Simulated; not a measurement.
Spin states of BH3(SMe2), started from a rough parent molecule geometry. Each multiplicity (1, 3) was relaxed separately from this start (or a copy with other small noise):

```xyz
13

B      1.3336     0.3654     1.0170
H      2.0187    -0.5819     1.3230
H      1.6876     0.8448     0.0358
H      1.1587     1.1001     1.9351
C     -0.0933    -1.4320    -0.8116
S     -0.4243    -0.3995     0.6919
C     -1.2596     0.9965    -0.1417
H      0.4491    -0.8139    -1.5165
H     -1.0559    -1.7158    -1.2334
H      0.4726    -2.2587    -0.5007
H     -0.6213     1.4386    -0.8930
H     -1.4183     1.7385     0.6515
H     -2.2477     0.7177    -0.5573
```

Charge 0. Energies are electronic, without zero-point terms. Runs at multiplicity 5 are not shown (unconverged, doubtful or too high), so this orders the listed states alone. The multiplicity alone is fixed; the spatial state is the one that the search reached.

Results with PBE0/def2-TZVP (unrestricted):

```csv
state,ΔE (kcal/mol),<S²>,point group,bonding,Hessian
singlet,0.0,0.00,Cs,"same bonds, four-coordinate with largest angles of 115° and 115°",minimum
triplet,71.5,2.01,C1,complex of CH6BS + CH3 (closest contact H···H 2.7 Å),minimum of the loosely bound pieces
```

- singlet: distances B1–H2 1.210 Å, B1–H3 1.212 Å, B1–H4 1.210 Å, B1–S6 1.926 Å; angles at B1 103, 103, 105, 113, 115, 115°.
- triplet: distances B1–H2 1.208 Å, B1–H3 1.245 Å, B1–H4 1.203 Å, B1–S6 1.848 Å; angles at B1 97, 108, 109, 109, 112, 120°.

triplet: Which piece holds the spin is not read from the run.
triplet: Distances between the pieces and their soft modes are only loosely converged.
